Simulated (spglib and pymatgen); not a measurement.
**Zr$_{6}$Al$_{16}$Pt$_{7}$: one structure**

This cell was written in a non-standard basis with a shifted origin.

```xyz
29
Lattice="0.0000 0.0000 12.4435 0.0000 -6.2217 -6.2217 6.2217 -6.2217 0.0000" Properties=species:S:1:pos:R:3 pbc="T T T"
Al     5.3554    -6.1540    -0.6448
Al     5.9170    -9.7083     2.0227
Al     3.2495    -6.1540     1.4612
Al     5.9170    -6.7155     5.0154
Al     5.3554    -6.1540     7.6829
Al     5.3554   -10.2698    -0.6448
Al     2.6880    -6.7155    -1.2063
Al     5.9170    -9.7083     5.0155
Al     3.2495    -4.0480     7.6829
Al     2.6880    -3.4865     2.0226
Al     5.9170    -6.7155     2.0226
Al     3.2495    -6.1540     5.5770
Al     2.6880    -6.7155     8.2445
Al     3.2495    -4.0480    -0.6448
Al     2.6880    -3.4865     5.0154
Al     5.3554   -10.2698    -4.7606
Pt     4.3025    -8.2119     6.6299
Pt     4.3025    -8.2119     0.4082
Pt     1.1916    -5.1010     6.6299
Pt     4.3025    -5.1010     9.7408
Pt     1.1916    -1.9901     3.5191
Pt     1.1916    -5.1010     0.4082
Pt     4.3025    -5.1010     3.5191
Zr     1.1916    -4.3046    -2.7027
Zr     5.0988    -8.2119    -2.7027
Zr     1.1916    -5.8974     3.5191
Zr     1.1916    -1.9901    -0.3882
Zr     3.5061    -8.2119     3.5191
Zr     1.1916    -1.9901     7.4263
```

Question: Reduce this cell to its standard setting and name the space group.

Answer: Cubic, point group m-3m, Pearson symbol cF116; the primitive cell holds 29 atoms. Sites, in one of the equivalent choices of origin:

Space group Fm-3m (No. 225); a = 12.4435 Å, b = 12.4435 Å, c = 12.4435 Å, α = 90.00°, β = 90.00°, γ = 90.00°

```json
[
 {"atom": "Zr", "site": "24e", "symmetry": "4m.m", "x": "0.0000", "y": "0.0000", "z": "0.3140"},
 {"atom": "Al", "site": "32f", "symmetry": ".3m", "x": "0.1203", "y": "0.1203", "z": "0.1203"},
 {"atom": "Al", "site": "32f", "symmetry": ".3m", "x": "0.3346", "y": "0.3346", "z": "0.3346"},
 {"atom": "Pt", "site": "4a", "symmetry": "m-3m", "x": "0.0000", "y": "0.0000", "z": "0.0000"},
 {"atom": "Pt", "site": "24d", "symmetry": "m.mm", "x": "0.0000", "y": "0.2500", "z": "0.2500"}
]
```

Coordinates from mp-1193272 of the Materials Project (computed, not measured). Analysis: spglib and pymatgen, 0.01 Å.
